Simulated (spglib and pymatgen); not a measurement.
Space group P6₃mc (No. 186); a = b = 5.030 Å, c = 8.012 Å, α = β = 90.00°, γ = 120.00°

```
atom  site  symmetry       x       y       z
----  ----  --------  ------  ------  ------
Eu      2a       3m.  0.0000  0.0000  0.2491
Hg      2b       3m.  0.3333  0.6667  0.0576
Pb      2b       3m.  0.3333  0.6667  0.4633
```

Decompose the zone-centre vibrations into irreducible representations and say which are IR or Raman active.

Point group 6mm, 6 atoms in the primitive cell, 18 modes. Γ = 3A1 + 3B1 + 3E1 + 3E2. Acoustic: A1 + E1. IR active: 2A1 + 2E1. Raman active: 2A1 + 2E1 + 3E2. Silent: 3B1. (Labels as in phonopy's character tables, standard setting.)

The structure is the DFT-relaxed one (GGA, GGA+U or r2SCAN) of Materials Project entry mp-1018698. Worked out with spglib and pymatgen to 0.01 Å.
